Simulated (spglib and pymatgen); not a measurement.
Space group C2 (No. 5); a = 8.748 Å, b = 10.065 Å, c = 6.543 Å, α = γ = 90.00°, β = 99.08°

```tsv
atom	site	symmetry	x	y	z
Sc	2a	2	0.0000	0.5547	0.0000
Tl	2b	2	0.5000	0.6472	0.5000
P	4c	1	0.1993	0.9052	0.0887
S	4c	1	0.3345	0.0270	0.2900
S	4c	1	0.2015	0.3816	0.1677
S	2a	2	0.0000	0.0319	0.0000
S	4c	1	0.1409	0.7418	0.2417
```

Task: Decompose the zone-centre vibrations into irreducible representations and say which are IR or Raman active.

Result: Point group 2, 11 atoms in the primitive cell, 33 modes. Γ = 15A + 18B. Acoustic: A + 2B. IR active: 14A + 16B. Raman active: 14A + 16B. Silent: none. (Labels as in phonopy's character tables, standard setting.)

Coordinates from mp-1095287 of the Materials Project (computed, not measured). Worked out with spglib and pymatgen to 0.01 Å.
